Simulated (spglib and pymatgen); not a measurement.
Total pair distribution g(r) of the ideal crystal, all pairs weighted alike, broadened by a Gaussian of σ = 0.08 Å:

```
r (Å) | g(r)
      1.7 |  0.00
      1.8 | # 0.05
      1.9 | ######### 0.78
      2.0 | ############################## 2.59
      2.1 | ###################### 1.90
      2.2 | ########## 0.83
      2.3 | ######## 0.66
      2.4 | ##### 0.45
      2.5 | ################## 1.52
      2.6 | ########################## 2.28
      2.7 | ##################### 1.84
      2.8 | ####### 0.61
      2.9 | #### 0.36
      3.0 | ################# 1.47
      3.1 | ################# 1.48
      3.2 | #### 0.33
      3.3 |  0.02
      3.4 |  0.00
      3.5 | # 0.11
      3.6 | ############# 1.12
      3.7 | ############################ 2.44
      3.8 | ################ 1.39
      3.9 | ########## 0.87
      4.0 | ######## 0.73
      4.1 | ########## 0.84
      4.2 | ################### 1.67
      4.3 | ######################## 2.03
      4.4 | ##################### 1.81
      4.5 | ###################### 1.88
      4.6 | ########### 0.93
      4.7 | ###### 0.50
      4.8 | ##### 0.41
      4.9 | # 0.09
      5.0 | # 0.10
      5.1 | #### 0.36
      5.2 | ######### 0.73
      5.3 | ############## 1.22
      5.4 | ################### 1.62
      5.5 | ############## 1.23
      5.6 | ############### 1.28
      5.7 | ############## 1.23
      5.8 | ####### 0.63
      5.9 | ###### 0.50
      6.0 | ########### 0.93
```

**Question.** To which candidate does the pair distribution belong?
A) Nd2Tc2O7, Fd-3m, origin choice 1 (No. 227), a = b = c = 10.4520 Å, α = β = γ = 90.00°
B) CaTcO3, Pnma (No. 62), a = 5.5945 Å, b = 7.7449 Å, c = 5.4202 Å, α = β = γ = 90.00°
C) NdNiO3, Pnma (No. 62), a = 5.3886 Å, b = 7.6045 Å, c = 5.3838 Å, α = β = γ = 90.00°

**Answer.** A, Nd2Tc2O7, Fd-3m, origin choice 1 (No. 227), a = b = c = 10.4520 Å, α = β = γ = 90.00°

Other candidates: NdNiO3, DFT-relaxed, Materials Project mp-22106; CaTcO3, DFT-relaxed, Materials Project mp-1188853.

Coordinates from mp-1191821 of the Materials Project (computed, not measured). Worked out with spglib and pymatgen to 0.01 Å.
